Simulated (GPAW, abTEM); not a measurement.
## GaN monolayer, C on a N site: the scripts behind a bonding study

Short scripts, each with its output. The sheet lies in the middle of a cell with vacuum above and below.

## Step 1: Build the all-electron density and subtract free atoms

```text
cell
1.0
     9.630000000    0.000000000    0.000000000
     0.000000000   11.119766185    0.000000000
     0.000000000    0.000000000   10.000000000
Ga N C
12 11 1
Direct
0.000087861 0.997961937 0.499316257
0.165061728 0.248966052 0.498820168
0.999347395 0.500376764 0.500385575
0.167780807 0.750028407 0.500654561
0.332624413 0.002457564 0.500094260
0.499902845 0.251887375 0.500615118
0.329655947 0.498497950 0.500769283
0.499827461 0.753720571 0.499740818
0.667013504 0.002594999 0.500623623
0.834688676 0.248893804 0.500234252
0.668950836 0.498496192 0.499751385
0.831908289 0.750002061 0.500826070
0.164949285 0.082903703 0.496770173
0.999870845 0.333822436 0.499480640
0.164897708 0.583516318 0.499280479
0.999853561 0.831520804 0.500708119
0.499723612 0.085154775 0.500074529
0.331300035 0.331955500 0.501228937
0.332666871 0.836269511 0.501973733
0.835094536 0.082817965 0.500308480
0.668472456 0.331941532 0.501236821
0.833743970 0.583452671 0.501571244
0.667017652 0.836306071 0.499975548
0.499294739 0.583664809 0.499172849
```

```python
import numpy as np
from ase.io import read
from ase.units import Bohr
from gpaw import GPAW, PW, FermiDirac
from gpaw.calculator import GPAW as OldGPAW
from gpaw.mpi import serial_comm, world
from scipy.special import erfc
from scipy.spatial import cKDTree

atoms = read("cell.vasp")
atoms.set_initial_magnetic_moments([0.1, 0.1, 0.1, 0.1, 0.1, 0.1, 0.1, 0.1, 0.1, 0.1, 0.1, 0.1, 0.1, 0.1, 0.1, 0.1, 0.1, 0.1, 0.1, 0.1, 0.1, 0.1, 0.1, 0.1])
atoms.calc = GPAW(mode=PW(500), xc="PBE", kpts={"size": (2, 1, 1), "gamma": True},
                 occupations=FermiDirac(0.05), maxiter=160, symmetry={"tolerance": 1e-5}, txt="scf.txt")
atoms.get_potential_energy()
rho = atoms.calc.get_all_electron_density(gridrefinement=2)
moments = atoms.get_magnetic_moments() if atoms.calc.get_number_of_spins() == 2 else np.zeros(len(atoms))
total = atoms.get_magnetic_moment() if moments.any() else 0.0
if world.rank == 0:
    free = OldGPAW(mode=PW(500), xc="PBE", txt=None, communicator=serial_comm)
    neutral = atoms.copy()
    neutral.set_initial_magnetic_moments(None)
    free.initialize(neutral)
    free.set_positions(neutral)
    drho = rho - free.get_all_electron_density(gridrefinement=2)
    # GPAW starts from confined atoms: exchange their smooth part for that of the datasets' free atoms
    h = np.stack(np.meshgrid(*[np.fft.fftfreq(n, 1 / n) for n in drho.shape], indexing="ij"), -1)
    gabs = np.linalg.norm(h @ atoms.cell.reciprocal(), axis=-1)
    tails = np.fft.fftn(free.get_pseudo_density(gridrefinement=2))
    g, form, v0 = np.linspace(0, gabs.max(), 1500), {}, 0
    for e in set(atoms.symbols):
        idx = atoms.symbols.search(e)
        d = free.setups[idx[0]].data
        r, w = d.rgd.r_g * Bohr, d.rgd.r_g**2 * d.rgd.dr_g
        j0 = np.sinc(2 * g[:, None] * r)
        smooth = sum(f * p**2 for f, p in zip(d.f_j, d.phit_jg)) + np.sqrt(4 * np.pi) * d.nct_g
        full = sum(f * p**2 for f, p in zip(d.f_j, d.phi_jg)) + np.sqrt(4 * np.pi) * d.nc_g
        phase = sum(np.exp(-2j * np.pi * h @ s) for s in atoms.get_scaled_positions()[idx])
        tails -= np.interp(gabs, g, j0 @ (smooth * w)) * phase * drho.size / atoms.get_volume()
        form[e] = j0 @ (full * w)
        v0 += 2 * np.pi / 3 * 14.3996 * (full * w * r**2).sum() * len(idx)  # V A^3
    tails *= 0.5 * erfc((gabs - 1.8) / 0.25)  # the tails differ at long wavelengths alone
    drho += np.fft.ifftn(tails).real  # crystal minus superposed spherical free atoms
    np.save("drho.npy", drho)
    dv = atoms.get_volume() / drho.size
    print("grid", drho.shape, " electrons %.3f" % (rho.sum() * dv), " moved by bonding %.3f e" % (abs(drho).sum() * dv / 2))
    pts = np.indices(drho.shape).reshape(3, -1).T / drho.shape @ atoms.cell
    shifts = (np.indices((3, 3, 3)).reshape(3, -1).T - 1) @ atoms.cell
    images = (atoms.positions[None] + shifts[:, None]).reshape(-1, 3)
    dist, idx = cKDTree(images).query(pts, k=4)
    out = drho.ravel()[dist[:, 0] > 0.5]
    print("deformation density beyond 0.5 A of the nuclei: max %.3f, min %.3f e/A^3" % (out.max(), out.min()))
    tie = dist < dist[:, :1] + 1e-4
    q = -np.bincount((idx % len(atoms))[tie], (drho.ravel()[:, None] / tie.sum(1, keepdims=True) * tie)[tie], len(atoms)) * dv
    print("atom        x       y       z   Voronoi charge  moment")
    for a, s, c, m in zip(atoms, atoms.get_scaled_positions(), q, moments):
        print("%-2s%-3d %7.4f %7.4f %7.4f %10.3f %10.2f" % (a.symbol, a.index + 1, *s, c, m))
    np.savez("free.npz", g=g, **form)
    print("mean inner potential of superposed free atoms %.3f V" % (v0 / atoms.get_volume()))
    print("total magnetic moment %.3f muB" % total)
```

```console
$ OMP_NUM_THREADS=1 mpirun -n 4 gpaw python run.py > gpaw.log
```

```text
grid (100, 120, 108)  electrons 455.000  moved by bonding 7.876 e
deformation density beyond 0.5 A of the nuclei: max 0.304, min -0.151 e/A^3
atom        x       y       z   Voronoi charge  moment
Ga1    0.0001  0.9980  0.4993      0.490      -0.00
Ga2    0.1651  0.2490  0.4988      0.482      -0.00
Ga3    0.9993  0.5004  0.5004      0.485      -0.00
Ga4    0.1678  0.7500  0.5007      0.496       0.00
Ga5    0.3326  0.0025  0.5001      0.486      -0.00
Ga6    0.4999  0.2519  0.5006      0.492      -0.00
Ga7    0.3297  0.4985  0.5008      0.440       0.00
Ga8    0.4998  0.7537  0.4997      0.439      -0.00
Ga9    0.6670  0.0026  0.5006      0.485      -0.00
Ga10   0.8347  0.2489  0.5002      0.487      -0.00
Ga11   0.6690  0.4985  0.4998      0.439       0.00
Ga12   0.8319  0.7500  0.5008      0.496       0.00
N 13   0.1649  0.0829  0.4968     -0.486       0.00
N 14   0.9999  0.3338  0.4995     -0.488       0.00
N 15   0.1649  0.5835  0.4993     -0.486       0.01
N 16   0.9999  0.8315  0.5007     -0.489       0.00
N 17   0.4997  0.0852  0.5001     -0.483       0.01
N 18   0.3313  0.3320  0.5012     -0.484       0.01
N 19   0.3327  0.8363  0.5020     -0.482       0.01
N 20   0.8351  0.0828  0.5003     -0.490       0.00
N 21   0.6685  0.3319  0.5012     -0.484       0.01
N 22   0.8337  0.5835  0.5016     -0.486       0.01
N 23   0.6670  0.8363  0.5000     -0.482       0.01
C 24   0.4993  0.5837  0.4992     -0.379       0.21
mean inner potential of superposed free atoms 5.067 V
total magnetic moment 1.000 muB
```

Time: 3.4 min on 4 cores of Arm Neoverse N1 (shared host), peak memory 2.7 GiB.

## Step 2: Scan a probe

```python
import abtem
import numpy as np
from ase.build import make_supercell
from ase.io import read

abtem.config.set({"dask.lazy": False, "fft": "fftw", "diagnostics.progress_bar": False})
M = [[1, 0, 0], [0, 1, 0], [0, 0, 1]]  # rows: x, y and beam direction in the primitive cell's axes
unit = make_supercell(read("cell.vasp"), M)
unit.set_cell(list(unit.cell.lengths()) + [90, 90, 90], scale_atoms=True)
unit.positions[:, 2] += 0.5063  # keeps atomic planes off the slice boundaries
unit.wrap()
slab = unit * (2, 2, 1)
print(slab.get_chemical_formula(), "| box %.2f x %.2f x %.2f A" % tuple(slab.cell.lengths()))

# change of the potential by bonding, from the DFT deformation density (Poisson's equation term by term)
drho = np.load("drho.npy")
prim = read("cell.vasp")
h = np.stack(np.meshgrid(*[np.fft.fftfreq(n, 1 / n) for n in drho.shape], indexing="ij"), -1).reshape(-1, 3).astype(int)
g2 = ((h @ prim.cell.reciprocal()) ** 2).sum(1)
keep = (g2 > 0) & (g2 < 2.5**2)
shape = (70, 80, 60)
vg = np.zeros(shape, complex)
hm = h[keep] @ np.array(M).T
move = np.exp(-2j * np.pi * hm[:, 2] * (0.5063 / unit.cell[2, 2] - 0.5 / shape[2]))  # the same shift, sampled at mid-points
vg[tuple(hm.T % np.array(shape)[:, None])] = -14.3996 / np.pi * (np.fft.fftn(drho).ravel() / drho.size)[keep] / g2[keep] * move
dV = np.fft.ifftn(vg).real * vg.size
dV -= dV[:, :, 0].mean()  # zero in the vacuum
dV = dV.reshape(70, 80, 10, 6).mean(3) * unit.cell[2, 2] / 10  # V A, projected in each slice
dV = np.tile(dV.transpose(2, 0, 1), (1, 2, 2))


def build(atoms):
    p = abtem.Potential(atoms, gpts=(140, 160), slice_thickness=[slab.cell[2, 2] / 10] * 10,
                        parametrization="lobato", projection="finite", exit_planes=5).build()
    p.array[:] += BONDING * dV
    return p


def potentials():
    yield build(slab)  # atoms at rest


for label, BONDING in (("IAM", 0.0), ("DFT", 1.0)):
    print("=====", label)
    potential = build(slab)
    print("grid", potential.gpts, "slices", potential.num_slices)
    thickness = potential.exit_thicknesses
    probe = abtem.Probe(energy=80000, semiangle_cutoff=30, defocus=5)
    probe.grid.match(potential)
    print("wavelength %.5f A, largest angle on the grid %.0f mrad" % (probe.wavelength, min(probe.cutoff_angles)))
    detectors = {"ABF": (15, 30), "BF": (0, 15), "LAADF": (36, 96)}  # mrad
    columns = [  # name, x, y (A)
        ("C", 4.808, 6.490),
        ("Ga_1st", 3.175, 5.543),
        ("N_2nd", 1.588, 6.489),
        ("Ga_3rd", 4.814, 2.801),
        ("Ga_far", 0.001, 11.097),
        ("N_far", 8.042, 0.921),
        ("void", 4.815, 10.286),
    ]
    scan = abtem.GridScan(start=(0.0000, 0.0000), end=(9.6300, 11.1198), gpts=(29, 33), endpoint=False)
    dets = [abtem.AnnularDetector(*v) for v in detectors.values()] + [abtem.PixelatedDetector(max_angle=45)]
    runs = [probe.scan(p, scan=scan, detectors=dets, max_batch=32) for p in potentials()]
    out = [sum(x[1:], x[0]) / len(x) for x in zip(*runs)]
    images = dict(zip(detectors, out))
    images["iCOM"] = out[-1].center_of_mass().integrate_gradient()
    np.save(label + "_pacbed.npy", out[-1].array.mean(axis=(1, 2)))
    print("PACBED pixel %.3f x %.3f mrad" % out[-1].angular_sampling)
    for name, im in images.items():
        im = im.interpolate(sampling=0.1, boundary="periodic").gaussian_filter(0.25)
        np.save(label + "_" + name + ".npy", im.array)
        print(name, "signal at the columns" + (", fraction of the beam" if name in detectors else ""))
        print("  t (A)     mean" + "".join("%10s" % c[0][:9] for c in columns))
        for t, a in list(zip(thickness, im.array))[1:]:
            at = [a[round((x - 0.0000) / im.sampling[0]) % a.shape[0], round((y - 0.0000) / im.sampling[1]) % a.shape[1]] for _, x, y in columns]
            print("%7.1f %8.5f" % (t, a.mean()) + "".join("%10.5f" % v for v in at))
```

```console
$ python run.py
```

```text
C4Ga48N44 | box 19.26 x 22.24 x 10.00 A
===== IAM
grid (140, 160) slices 10
wavelength 0.04176 A, largest angle on the grid 100 mrad
PACBED pixel 2.168 x 1.878 mrad
ABF signal at the columns, fraction of the beam
  t (A)     mean         C    Ga_1st     N_2nd    Ga_3rd    Ga_far     N_far      void
    5.0  0.74588   0.74590   0.74595   0.74590   0.74595   0.74595   0.74589   0.74586
   10.0  0.74262   0.74352   0.72665   0.74299   0.72677   0.72656   0.74299   0.74468
BF signal at the columns, fraction of the beam
  t (A)     mean         C    Ga_1st     N_2nd    Ga_3rd    Ga_far     N_far      void
    5.0  0.24617   0.24615   0.24609   0.24615   0.24609   0.24608   0.24616   0.24620
   10.0  0.24531   0.24578   0.23882   0.24557   0.23883   0.23877   0.24559   0.24659
LAADF signal at the columns, fraction of the beam
  t (A)     mean         C    Ga_1st     N_2nd    Ga_3rd    Ga_far     N_far      void
    5.0  0.00000   0.00000   0.00001   0.00000   0.00001   0.00001   0.00000   0.00000
   10.0  0.00302   0.00212   0.01940   0.00272   0.01932   0.01952   0.00273   0.00054
iCOM signal at the columns
  t (A)     mean         C    Ga_1st     N_2nd    Ga_3rd    Ga_far     N_far      void
    5.0  0.00543   0.00562   0.00630   0.00550   0.00629   0.00637   0.00548   0.00496
   10.0  0.00543   0.00901   0.02222   0.00928   0.02207   0.02220   0.00927   0.00025
===== DFT
grid (140, 160) slices 10
wavelength 0.04176 A, largest angle on the grid 100 mrad
PACBED pixel 2.168 x 1.878 mrad
ABF signal at the columns, fraction of the beam
  t (A)     mean         C    Ga_1st     N_2nd    Ga_3rd    Ga_far     N_far      void
    5.0  0.74588   0.74589   0.74596   0.74587   0.74596   0.74596   0.74587   0.74586
   10.0  0.74259   0.74356   0.72638   0.74311   0.72647   0.72627   0.74310   0.74470
BF signal at the columns, fraction of the beam
  t (A)     mean         C    Ga_1st     N_2nd    Ga_3rd    Ga_far     N_far      void
    5.0  0.24617   0.24616   0.24607   0.24619   0.24607   0.24606   0.24619   0.24619
   10.0  0.24531   0.24577   0.23884   0.24560   0.23885   0.23879   0.24562   0.24658
LAADF signal at the columns, fraction of the beam
  t (A)     mean         C    Ga_1st     N_2nd    Ga_3rd    Ga_far     N_far      void
    5.0  0.00000   0.00000   0.00001   0.00000   0.00001   0.00001   0.00000   0.00000
   10.0  0.00304   0.00212   0.01949   0.00266   0.01943   0.01962   0.00266   0.00054
iCOM signal at the columns
  t (A)     mean         C    Ga_1st     N_2nd    Ga_3rd    Ga_far     N_far      void
    5.0  0.00502   0.00508   0.00611   0.00474   0.00613   0.00618   0.00473   0.00466
   10.0  0.00502   0.00794   0.02241   0.00776   0.02238   0.02247   0.00776   0.00025
```

Time: 36 s on 1 core of Arm Neoverse N1 (shared host), peak memory 1 GiB.

[Outputs are excerpts: Python notices, other lines and further rows are left out; steps that failed or that the build refused (PBEsol, TPSS) are not shown.]

[Logs are printed without paths, hosts, clocks, repeated set-up lines and the standing remarks that a program may print on its own settings, such as how far it seeks lower states.]
